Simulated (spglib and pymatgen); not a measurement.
The cell below is in an arbitrary setting: basis, origin, orientation and order of atoms are not standard.

```
CELL_PARAMETERS angstrom
     -8.08191    -3.07425    -3.83762
      4.69939    11.90895     3.88378
     -0.56526    -5.24868    -6.26526
ATOMIC_POSITIONS crystal
  Al 0.20691 0.74929 0.76194
  Al 0.45691 0.74929 0.26194
  Al 0.95691 0.24929 0.26194
  Al 0.20691 0.24929 0.76194
  Al 0.45691 0.99929 0.26194
  Al 0.95691 0.99929 0.26194
  Ca 0.20491 0.49929 0.76394
  Ca 0.20891 0.00129 0.76394
  Ca 0.70691 0.99729 0.75994
  Ca 0.70691 0.49929 0.75994
  O  0.40405 0.88955 0.95506
  O  0.09717 0.19643 0.56882
  O  0.92779 0.49929 0.04106
  O  0.70691 0.19643 0.34934
  O  0.40003 0.80215 0.17454
  O  0.31665 0.80617 0.56882
  O  0.70691 0.49929 0.48282
  O  0.31665 0.10903 0.56882
  O  0.70691 0.72017 0.48282
  O  0.00977 0.80215 0.95506
  O  0.01379 0.10903 0.17454
  O  0.48603 0.27841 0.04106
  O  0.40405 0.49929 0.95506
  O  0.70691 0.88955 0.34934
  O  0.00977 0.19241 0.95506
  O  0.09717 0.49929 0.56882
  W  0.70691 0.49929 0.26194
```

### Question
Reduce this cell to its standard setting and name the space group.

### Answer
Cubic, point group -43m, Pearson symbol cI54; the primitive cell holds 27 atoms. Sites, in one of the equivalent choices of origin:

Space group I-43m (No. 217); a = b = c = 9.460 Å, α = β = γ = 90.00°

```csv
atom,site,symmetry,x,y,z
Ca,8c,.3m,0.2510,0.2510,0.2510
Al,12d,-4..,0.0000,0.2500,0.5000
W,2a,-43m,0.0000,0.0000,0.0000
O,24g,..m,0.1534,0.1534,0.4563
O,8c,.3m,0.3896,0.3896,0.3896
```

The structure is the DFT-relaxed one (GGA, GGA+U or r2SCAN) of Materials Project entry mp-19145. Worked out with spglib and pymatgen to 0.01 Å.
